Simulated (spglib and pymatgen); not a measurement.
Space group I4/mmm (No. 139); a = b = 3.760 Å, c = 19.894 Å, α = β = γ = 90.00°

```csv
atom,site,symmetry,x,y,z
Sm,4e,4mm,0.0000,0.0000,0.1163
Cu,4d,-4m2,0.0000,0.5000,0.2500
P,4e,4mm,0.0000,0.0000,0.3234
P,4c,mmm.,0.0000,0.5000,0.0000
```

Question: Generate every atomic position in the conventional cell.

Answer: 16 atoms, in fractional coordinates:

```csv
atom,x,y,z
Sm,0.0000,0.0000,0.1163
Sm,0.0000,0.0000,0.8837
Sm,0.5000,0.5000,0.3837
Sm,0.5000,0.5000,0.6163
Cu,0.0000,0.5000,0.2500
Cu,0.0000,0.5000,0.7500
Cu,0.5000,0.0000,0.2500
Cu,0.5000,0.0000,0.7500
P,0.0000,0.0000,0.3234
P,0.0000,0.0000,0.6766
P,0.5000,0.5000,0.1766
P,0.5000,0.5000,0.8234
P,0.0000,0.5000,0.0000
P,0.0000,0.5000,0.5000
P,0.5000,0.0000,0.0000
P,0.5000,0.0000,0.5000
```

Structure: Materials Project mp-8287, relaxed with DFT. Worked out with spglib and pymatgen to 0.01 Å.
